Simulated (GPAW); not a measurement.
## A series of runs on BN (P6_3/mmc, 8 atoms in the cell)

```
BN
1.0
    2.36559     0.00000     0.00000
   -1.18280     2.04866     0.00000
    0.00000     0.00000    10.21682
B N
4 4
Direct
  0.33333   0.66667   0.17100
  0.66667   0.33333   0.67100
  0.66667   0.33333   0.82900
  0.33333   0.66667   0.32900
  0.33333   0.66667   0.60160
  0.66667   0.33333   0.10160
  0.66667   0.33333   0.39840
  0.33333   0.66667   0.89840
```

Base run A: GPAW with PBE, GPAW PAW datasets PBE (gpaw-data 1.0.1), self-consistent single point.

Its settings: mode = pw; ecut = 950 eV; xc = PBE; kpts = 11 11 3; mesh shift (steps) = 0 0 0; occupations.name = methfessel-paxton; occupations.width = 0.1 eV; occupations.order = 0; nbands = -16; symmetry.symmorphic = false; symmetry.tolerance = 0.0005; maxiter = 150.

The starting cell was generated: these elements placed on a structure prototype, without a prior relaxation; it need not be a known phase or ordering of this composition. Its lattice was rescaled by a random factor within 2.5 % of one. In the base run, forces exceed 1 eV/Å. The run gives no clean gap (levels at the Fermi energy touch, overlap or are partly filled at this smearing), which alone does not show that the compound is a metal.

Total energies depend on the potentials, the functional and any Hubbard or dispersion term, so they are compared only between runs that share all of them.

```csv
run,change,largest force (eV/Å)
A,base,7.143
B,xc: PBE → LDA; potentials: GPAW PAW datasets LDA (gpaw-data 1.0.1) [LDA (Perdew-Wang 92)],7.363
C,xc: PBE → PBEsol; potentials: GPAW PAW datasets PBEsol (made by gpaw-setup) [PBEsol],7.197
D,xc: PBE → RPBE; potentials: GPAW PAW datasets RPBE (gpaw-data 1.0.1) [RPBE],7.073
E,xc: PBE → revPBE; potentials: GPAW PAW datasets revPBE (gpaw-data 1.0.1) [revPBE],7.093
F,xc: PBE → BLYP; potentials: GPAW PAW datasets BLYP (made by gpaw-setup) [BLYP],7.249
G,xc: PBE → MGGA_X_R2SCAN+MGGA_C_R2SCAN [r2SCAN],7.647
H,xc: PBE → PW91; potentials: GPAW PAW datasets PW91 (made by gpaw-setup) [PW91],7.185
I,xc: PBE → vdW-DF2 (libvdwxc) [vdW-DF2],7.159
J,xc: PBE → vdW-DF-cx (libvdwxc) [vdW-DF-cx],7.119
```

Run D against A: The largest force goes from 7.143 to 7.073 eV/Å.

Run H against A: The largest force goes from 7.143 to 7.185 eV/Å.

Run J against A: The largest force goes from 7.143 to 7.119 eV/Å.
